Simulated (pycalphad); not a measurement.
Computed with pycalphad from the COST 507 light-alloy database (1999), at 1 atm. The database dates from 1999; later assessments differ in places, in temperatures and in the compounds included. Amounts are mole fractions of atoms.

### Question
Give the equilibrium state of Mg-24.6Li (at.%) at 575 K.

### Answer
BCC_A2, fraction 0.613, with 29.0 Li at.%; HCP_A3, fraction 0.387, with 17.7 Li at.%.

BCC_A2 is bcc; HCP_A3 is hcp.
